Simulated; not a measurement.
**Optical spectrum of SiO2 (I2_12_12_1) with electron-hole interaction**

Aim: the lowest excitons of SiO2 (I2_12_12_1), their binding, and the absorption edge.

Calculated with an electronic-structure code; G0W0 and the Bethe-Salpeter equation on LDA, plane waves, PAW.

## (1) The starting structure

The structure is orthorhombic, space group I2_12_12_1 (No. 24). Conventional cell: a = 4.115 Å, b = 4.420 Å, c = 15.572 Å, α = 90.00°, β = 90.00°, γ = 90.00°. Nearest to Si lie 4 O at 1.62 to 1.63 Å. Nearest to Si lie 4 O at 1.62 to 1.64 Å. O has 2 Si at 1.62 to 1.63 Å nearest. Nearest to O lie 2 Si at 1.62 Å. O has 2 Si at 1.64 Å nearest. Farther neighbours and most contacts between anions are not listed.

Geometry: measured cell, ions relaxed with LDA. The runs that relaxed it are not among those shown.

## (2) G0W0 for the gap opening

G0W0 replaces the xc potential by the self-energy, built once from these orbitals. Only a window of levels is corrected, while the sums run over the empty bands that the input names. This step takes PAW set soft_1 files.

This step: G0W0 on LDA, plane waves, PAW; PAW set soft_1.

File input.yaml:

```yaml
crystal:
  lattice:
    - [-2.0577, 2.21005, 7.7862]
    - [2.0577, -2.21005, 7.7862]
    - [2.0577, 2.21005, -7.7862]
  atoms:
    - { symbol: Si, position: [0.5607868973, 0.8107868973, 0.75] }
    - { symbol: Si, position: [0.9392131027, 0.6892131027, 0.25] }
    - { symbol: Si, position: [0.8127622467, 0.0627622467, 0.75] }
    - { symbol: Si, position: [0.6872377533, 0.4372377533, 0.25] }
    - { symbol: O, position: [0.7002343136, 0.367965519, 0.8113341253] }
    - { symbol: O, position: [0.0566313938, 0.8889001883, 0.6886658747] }
    - { symbol: O, position: [0.7997656864, 0.6110998117, 0.6677312054] }
    - { symbol: O, position: [0.4433686062, 0.132034481, 0.8322687946] }
    - { symbol: O, position: [0.25, 0.5792044113, 0.3292044113] }
    - { symbol: O, position: [0.75, 0.9207955887, 0.1707955887] }
    - { symbol: O, position: [0.5629544324, 0.75, 0.3129544324] }
    - { symbol: O, position: [0.9370455676, 0.25, 0.1870455676] }
kpoints:
  mp_grid: { grid: [6, 6, 6] }
hamiltonian:
  xc: lda
  pseudopotentials: { kind: paw, paw: { folder: soft_1 }, xc_functional: pbe }
scf:
  occupations: { method: fixed }
gw:
  n_empty_bands: 776
  ecut_chi: 180.0
  qp_bands: [v4, c4]
  qp_kpoints: band_edges
  screening: { model: contour_deformation }
```

The run is started by

```console
dft run input.yaml --threads 3 --pin off --max-ram 92160MiB --backend cuda --events-out ev --progress --plain --runs-dir out --devices 1 --max-vram 13GiB
```

Numbers of over 12 decimals in the logs are rounded to 6 here.

Output:

```text
GPUs: using 1 of 1 available (devices: 1).
Engine: dft, x86_64-unknown-linux-gnu
Pseudopotentials: kind: paw
Pseudopotential: Si, paw, valence charge 4, recommended cutoff 420 eV (normal), soft_1/Si.paw
Pseudopotential: O, paw, valence charge 6, recommended cutoff 420 eV (normal), soft_1/O.paw
Functional definition: SPW92
  exchange = slater_x
  correlation = pw_c
device memory: the entry about to start is reckoned to put 4.9 GiB on a device that reports 54.8 GiB free (of which the cap on the GPU budget leaves the run 13.0 GiB)
GPU FFT provider: cuFFT
GPU libraries: cuBLAS 13.8.2, cuFFT 12.4.0, cuSOLVER 12.3.4
Crystal: 12 atoms, lattice volume = 141.635 Å³
Basis set: ecut = 420 eV, 2739 PW (Γ)
Bands: 44, of which v1, the nominal top of the filled ones, is band 32 counted from 1 (31 counted from 0)
Symmetry: 4 space group operations
Space group: I212121 (ITA 24), of the structure as read, at distance tolerance 5.2e-5 Å
k-points: 46 of 216 (time reversal used)
Non-local potential: Si, projectors of the file, l = 0: 2, l = 1: 2, l = 2: 1
Non-local potential: O, projectors of the file, l = 0: 2, l = 1: 2, l = 2: 1
PAW form: soft (Blöchl's): semilocal exchange-correlation on the pseudo side does not see the compensation charge
PAW frozen core: Si, regenerated for the run's functional, and the local potential with it (the file was generated under x = pbe(κ = 0.804, μ = 0.219515), c = pbe(β = 0.066725))
PAW frozen core: O, regenerated for the run's functional, and the local potential with it (the file was generated under x = pbe(κ = 0.804, μ = 0.219515), c = pbe(β = 0.066725))
[...]
k-point 1: bands = [... 28 lower, 2.2810, 2.4844, 2.5789, 2.6584, 8.9392, 10.5445, 10.8613, 11.3079, ... 8 higher]
  k-point 2: bands = [... 28 lower, 2.3782, 2.4088, 2.6387, 2.7139, 10.5106, 10.9491, 11.3642, 11.9333, ... 8 higher]
  k-point 45: bands = [... 28 lower, 2.3862, 2.5371, 2.5579, 2.7086, 8.9631, 9.6903, 10.1046, 10.5727, ... 8 higher]
--- G₀W₀: contour deformation, 6 samples at zero and on the imaginary axis and 3 off it, 216 q-points, 776 empty bands' worth ---
  eigenvalues of the whole cell's RPA ε∞ on this k-mesh (on a slab, of 1 + 4πα/V) = 2.3235, 2.5844, 2.6452; static W/v taken at q = 0 is 0.405662
  gw.qp_kpoints: band_edges: 46 of 46 stored k-points solved, in 1 pass; an edge of the gap read off the rows below is read off those points alone
    ik  band        ε_KS         Σx   Σc(E_QP)       V_xc       Z   E_QP_lin       E_QP  E_QP is
     0    29      2.3663   -26.2373     4.1902   -20.3507  0.7961     0.6431     0.6699  root
     0    30      2.5432   -26.4010     4.1553   -20.5535  0.7981     0.8255     0.8510  root
     0    31      2.5802   -26.5487     4.2121   -20.6773  0.7955     0.8957     0.9210  root
     0    32      2.6885   -26.5618     4.1450   -20.7644  0.7970     1.0118     1.0361  root
     0    33      8.1358    -8.9642    -3.7114   -14.1852  0.8548     9.6574     9.6454  root
     0    34     10.2741    -6.1751    -3.9524   -11.7260  0.8577    11.8878    11.8726  root
     0    35     10.3624    -8.2888    -4.0685   -14.1782  0.8426    12.2057    12.1834  root
     0    36     11.1313    -8.3427    -4.0162   -14.0630  0.8461    12.8544    12.8354  root
[...]
45    33      8.9631    -9.3740    -3.7426   -14.7124  0.8484    10.5735    10.5589  root
    45    34      9.6903    -9.4955    -3.8091   -14.9203  0.8487    11.3209    11.3059  root
    45    35     10.1046    -8.3680    -3.9597   -14.1147  0.8446    11.9120    11.8916  root
    45    36     10.5727    -7.1905    -3.9560   -12.8433  0.8521    12.2870    12.2695  root
[key lines of the parts left out:]
SCF converged after 9 iterations
Free energy (F): -6889.045684 eV
Fermi energy:    2.735113 eV
```

It took 16 min on 1 × NVIDIA H100 80GB HBM3 (shared by 6 runs) with 3 threads of AMD EPYC 7R13 (Zen 3), shared host; peak memory 8.4 GiB; 30 min of CPU time.

Reading the cycles: dr2 is the Hartree energy of the density residual (eV), the measure of convergence; HF is the Harris–Foulkes estimate of the energy, which meets the free energy F at convergence.

This step gave:

```yaml
bands_summed: 808
rpa_eps_infinity_on_this_mesh_eigenvalues: 2.324, 2.584, 2.645
plane_waves_in_the_screening_matrix: 773
q_points_in_the_mesh: 216
g0w0_gap_on_the_mesh: 8.549 eV
k_of_the_valence_top: 0, 0, -0.5
k_of_the_conduction_bottom: 0, 0, 0
starting_gap_on_the_mesh: 5.401 eV
z_at_the_valence_top: 0.7962
z_at_the_conduction_bottom: 0.8548
least_direct_g0w0_gap_on_the_computed_points: 8.609 eV
```

The gap on the mesh goes from 5.40 eV to 8.55 eV, a correction of +3.15 eV. Between the two edge states, bare exchange in place of the xc potential would open the gap by 11.03 eV, and correlation takes back 7.89 eV.

The least gap on the mesh changes by +3.148 eV and the levels at the start's least direct gap part by 3.162 eV; the latter is taken as a rigid shift (scissors) of the empty bands in the next step.

## (3) Excitons and spectrum

Light makes an electron and a hole together. The Bethe-Salpeter equation adds their screened attraction and their exchange, in a window of bands around the gap. The screening is rebuilt for this mesh, statically, with 230 empty bands and 150 eV, which need not match the G0W0 run that gave the shift.

This step: Bethe-Salpeter equation with static RPA screening on LDA, plane waves, PAW; PAW set soft_1.

input.yaml, as its differences from that of step 2:

```diff
@@ -26,6 +26,14 @@
 gw:
-  n_empty_bands: 776
-  ecut_chi: 180.0
-  qp_bands: [v4, c4]
-  qp_kpoints: band_edges
-  screening: { model: contour_deformation }
+  n_empty_bands: 230
+  ecut_chi: 150
+  qp_bands: [v1, c1]
+  qp_kpoints: []
+  bse:
+    transition_bands: [v6, c6]
+    qp_source: scissors
+    spin: both
+    broadening: 0.15
+    e_max: 15
+    de: 0.1
+    n_excitons: 12
+    scissors: 3.162
```

Output:

```text
GPUs: using 1 of 1 available (devices: 1).
[...]
GPU FFT provider: cuFFT
GPU libraries: cuBLAS 13.8.2, cuFFT 12.4.0, cuSOLVER 12.3.4
Crystal: 12 atoms, lattice volume = 141.635 Å³
Basis set: ecut = 420 eV, 2739 PW (Γ)
Bands: 44, of which v1, the nominal top of the filled ones, is band 32 counted from 1 (31 counted from 0)
Symmetry: 4 space group operations
[...]
k-points: 46 of 216 (time reversal used)
[...]
GPU buffer pool allocated for 216000 grid points (all kernels)
[...]
SCF iter   1: F=—  HF=-6894.860999 eV  |F-HF|=—  |Δ(HF+E_count)|=         —  Δρ=1.24e-1  dr2=1.94e1  ethr=3.10e-3  ⟨swp⟩=5.0  Hψ=8569  notcnv=0  defer=376
[...]
SCF iter   9: F=-6889.045684 eV  HF=-6889.045684 eV  |F-HF|=2.27e-8  |Δ(HF+E_count)|=   1.23e-7  Δρ=6.91e-6  dr2=5.76e-8  ethr=1.56e-10  ⟨swp⟩=15.5  Hψ=12126  notcnv=0
SCF 1 converged in 9 iterations: F = -6889.045684 eV  dr2 = 5.76e-8
[...]
NSCF: frozen V_eff on 46 k-points, pencils in batches of 32, up to order 176
[...]
NSCF: frozen V_eff on 46 k-points
G₀W₀ screening: q 1/46
[... further progress lines ...]
BSE kernel: spin channel 1/2
BSE solve: spin channel 1/2
BSE kernel: spin channel 2/2
BSE solve: spin channel 2/2
[...]
SCF converged after 9 iterations
Free energy (F): -6889.045684 eV
[...]
Internal energy: -6889.045684 eV  (E = F + TS)
E sigma→0 (E₀):  -6889.045684 eV
Fermi energy:    2.735113 eV
[...]
--- Band table (eV; the first three rows and the last of 46) ---
  k-point 0: bands = [... 28 lower, 2.3663, 2.5432, 2.5802, 2.6885, 8.1358, 10.2741, 10.3624, 11.1313, ... 8 higher]
  k-point 1: bands = [... 28 lower, 2.2810, 2.4844, 2.5789, 2.6584, 8.9392, 10.5445, 10.8613, 11.3079, ... 8 higher]
  k-point 2: bands = [... 28 lower, 2.3782, 2.4088, 2.6387, 2.7139, 10.5106, 10.9491, 11.3642, 11.9333, ... 8 higher]
  k-point 45: bands = [... 28 lower, 2.3862, 2.5371, 2.5579, 2.7086, 8.9631, 9.6903, 10.1046, 10.5727, ... 8 higher]
--- G₀W₀: static screening alone, 216 q-points, 230 empty bands' worth ---
[...]
no quasiparticle row is asked (gw.qp_kpoints: []): no self-energy is formed
--- BSE, the full Hamiltonian: transition bands 27..38 (1-based), QP source scissors Δ = 3.1620 eV, η = 0.1500 eV ---
  direct gap over the transition bands E_g = 8.6093 eV
  independent-particle ε₂ (isotropic): the first peak in photon energy that reaches 0.5 of the largest value on the photon grid stands at 12.0000 eV
  singlet: D = 7776 transitions (at most N_k N_v N_c = 216·6·6), matrices of 241.88 MB by symmetry, their asymmetry as assembled 6.13e-18
    solver: dense (7776 poles)
    ε₂ (isotropic): the first peak in photon energy that reaches 0.5 of the largest value on the photon grid stands at 8.2000 eV
    lowest excitons Ω (binding E_g − Ω): Ω1 = 7.6261 eV (0.9832 eV) Ω2 = 7.6630 eV (0.9463 eV) Ω3 = 7.9319 eV (0.6774 eV)
  triplet (exchange-off; dark — its exciton energies are the physical product): D = 7776 transitions (at most N_k N_v N_c = 216·6·6), matrices of 241.88 MB by symmetry, their asymmetry as assembled 6.13e-18
    solver: dense (7776 poles)
[...]
```

Wall time 2.6 min (1 × NVIDIA H100 80GB HBM3 (shared by 6 runs) with 3 threads); peak memory 4 GiB; 6.2 min of CPU time.

Numbers from this step:

| Quantity | Value |
| --- | --- |
| RPA ε∞ on this mesh (eigenvalues) | 2.322, 2.585, 2.645 |
| lowest singlet exciton | 7.626 eV |
| binding of the lowest state below the direct gap | 0.9832 eV |
| first strong exciton (over a fiftieth of the strongest listed) | 7.626 eV |
| direct gap of the transition levels | 8.609 eV |
| transitions in the window | 7776 |
| lowest triplet exciton | 7.419 eV |
| triplet binding | 1.191 eV |

The binding is 1.9 times the screened Coulomb term of one mesh cell (0.52 eV), so it is not shown settled.

The lowest singlet stands at 7.626 eV, 0.983 eV under the least direct gap on its mesh.

Singlet. Lines of the exciton spectrum (strongest = 100):

```
position (eV)             label  weight, relative
        7.626  binding 0.983 eV                18
        7.663  binding 0.946 eV               0.9
        7.932  binding 0.677 eV                39
        7.944  binding 0.665 eV               0.0
        8.221  binding 0.388 eV               100
        8.254  binding 0.355 eV               0.1
        8.305  binding 0.304 eV               0.1
        8.323  binding 0.286 eV               1.3
        8.386  binding 0.223 eV               0.3
        8.399  binding 0.211 eV               0.0
        8.401  binding 0.209 eV               1.6
        8.432  binding 0.177 eV               0.0
```

Labels count from the least direct gap. A state built on deeper or higher bands can be bound though it lies near or above that gap.

The ε₂ has structure finer than the step of the table below, so its rows give means over 0.5 eV, whole bins alone (the curve runs from 0 to 15 eV). Peaks (eV: height): BSE xx 7.90: 1.13, 9.50: 1.66; BSE yy 9.80: 1.39; BSE zz 8.20: 2.58, 9.60: 1.75; no interaction, no local fields xx 12.00: 1.65; no interaction, no local fields yy 12.00: 1.09.

Lorentzian half-width 0.15 eV; transition window only. Limits: finite bands, cutoff and mesh; exciton not shown settled in the k mesh. The ε₂ by photon energy; means over each step:

```
photon energy (eV)   BSE xx   BSE yy   BSE zz  no interaction, no local fields xx  no interaction, no local fields yy  no interaction, no local fields zz
               0.5   4.7e-4   2.4e-4   5.1e-4                              2.7e-4                              1.6e-4                              2.8e-4
               1.0   9.5e-4   4.9e-4  0.00104                              5.4e-4                              3.3e-4                              5.6e-4
               1.5  0.00147   7.5e-4  0.00160                              8.3e-4                              5.0e-4                              8.6e-4
               2.0  0.00205  0.00103  0.00224                             0.00113                              6.9e-4                             0.00119
               2.5  0.00272  0.00135  0.00296                             0.00147                              8.9e-4                             0.00154
               3.0  0.00352  0.00173  0.00383                             0.00185                             0.00112                             0.00193
               3.5  0.00451  0.00217  0.00490                             0.00229                             0.00137                             0.00239
               4.0  0.00579  0.00272  0.00628                             0.00280                             0.00167                             0.00292
               4.5  0.00752  0.00340  0.00811                             0.00341                             0.00203                             0.00355
               5.0  0.00997  0.00431   0.0107                             0.00418                             0.00247                             0.00434
               5.5   0.0138  0.00554   0.0145                             0.00514                             0.00301                             0.00533
               6.0   0.0203  0.00731   0.0207                             0.00642                             0.00372                             0.00662
               6.5   0.0339   0.0101   0.0321                             0.00816                             0.00465                             0.00837
               7.0   0.0787   0.0152   0.0579                              0.0107                             0.00594                              0.0109
               7.5    0.442   0.0334    0.151                              0.0148                             0.00786                              0.0147
               8.0    0.771   0.0505     1.15                              0.0227                              0.0110                              0.0213
               8.5    0.374    0.159     1.09                              0.0510                              0.0182                              0.0358
               9.0    0.832    0.471    0.741                               0.163                              0.0386                               0.105
               9.5     1.49    0.891     1.42                               0.307                               0.102                               0.338
              10.0     1.12     1.06     1.19                               0.513                               0.226                               0.543
              10.5    0.826    0.708    0.824                               0.643                               0.418                               0.676
              11.0    0.637    0.542    0.755                               0.838                               0.654                               0.985
              11.5    0.569    0.447    0.482                                1.29                               0.862                                1.45
              12.0    0.452    0.353    0.306                                1.57                                1.02                                1.54
              12.5    0.289    0.219    0.198                                1.23                               0.868                                1.48
              13.0    0.136   0.0982    0.106                               0.968                               0.616                               0.861
              13.5   0.0422   0.0384   0.0370                               0.453                               0.274                               0.434
              14.0   0.0199   0.0156   0.0181                               0.134                              0.0824                               0.133
              14.5   0.0131  0.00984   0.0121                              0.0461                              0.0297                              0.0468
```

## (4) Results

```
direct gap of the transition levels                            : 8.609 eV
lowest singlet exciton                                         : 7.626 eV (not shown settled in the k mesh)
binding of the lowest state below the direct gap               : 0.983 eV (not shown settled in the k mesh)
first strong exciton (over a fiftieth of the strongest listed) : 7.626 eV (not shown settled in the k mesh)
lowest triplet exciton                                         : 7.419 eV (not shown settled in the k mesh)
BSE settings                                                   : 6×6×6 mesh, bands v6 to c6, scissors 3.162 eV, screening to 150 eV, broadening 0.15 eV
known limits                                                   : not at the basis limit
```

**Reading.** The lowest singlet lies at 7.626 eV, 0.983 eV below the direct gap of 8.609 eV and is bright. The lowest triplet lies 207 meV below the lowest singlet; electron-hole exchange lifts the singlet. Averaged over the axes and within the window, the tallest peak of ε₂ lies at 12.0 eV without the electron-hole interaction and at 9.6 eV with it (not always the same feature), and its height goes from 1.4 to 1.4; the share of the area under ε₂ that lies below the direct gap goes from 1 % (broadening alone) to 20 %. One cell of this mesh carries a screened Coulomb term of about 0.52 eV (Madelung constant of a cube times e² over ε∞ and the supercell's size, a rough estimate for this lattice), and the binding is 1.9 times that, so this mesh alone does not show it settled. A rigid shift treats all transitions alike. In the G0W0 table the openings from the upper filled bands to the empty bands at the same k run from +3.16 to +3.68 eV (median +3.48), where the shift is +3.16 eV, so peaks stand off by such differences. Screening is static and electronic alone, with no phonons, and the spectrum holds only transitions inside the band window.

[Paths, hosts, dates, memory and timing lines, banners, echoed tables and standing remarks are left out of the program output.]

[Logs are printed without paths, hosts, clocks, repeated set-up lines and the standing remarks that a program may print on its own settings, such as how far it seeks lower states.]

[Runs of the session that timed out or met a known fault of the program may be left out.]

[Cells called generated may have been cut or substituted from an entry of the Crystallography Open Database or the Materials Project.]

[Hosts, paths, dates, database ids (printed as entryN), source tags and the programs' standing remarks are cut or masked in the printed files.]
